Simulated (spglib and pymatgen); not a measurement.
```cif
data_Co4Ga4Sm4
_chemical_formula_sum 'Sm4 Ga4 Co4'
_space_group_name_H-M_alt 'C2/m'
_space_group_IT_number 12
_space_group_name_Hall '-C 2y'
_cell_length_a 10.07374
_cell_length_b 4.15721
_cell_length_c 7.03086
_cell_angle_alpha 90.000
_cell_angle_beta 129.302
_cell_angle_gamma 90.000
loop_
_atom_site_label
_atom_site_type_symbol
_atom_site_symmetry_multiplicity
_atom_site_Wyckoff_symbol
_atom_site_fract_x
_atom_site_fract_y
_atom_site_fract_z
_atom_site_occupancy
Sm1 Sm 4 i 0.43792 0.00000 0.18952 1
Ga1 Ga 4 i 0.18583 0.00000 0.59768 1
Co1 Co 4 i 0.13877 0.00000 0.18883 1
```

### Question
Decompose the zone-centre vibrations into irreducible representations and say which are IR or Raman active.

### Answer
Point group 2/m, 6 atoms in the primitive cell, 18 modes. Γ = 6Ag + 3Bg + 3Au + 6Bu. Acoustic: Au + 2Bu. IR active: 2Au + 4Bu. Raman active: 6Ag + 3Bg. Silent: none. (Labels as in phonopy's character tables, standard setting.)

Coordinates from mp-1219037 of the Materials Project (computed, not measured). (spglib and pymatgen; tolerance 0.01 Å.)
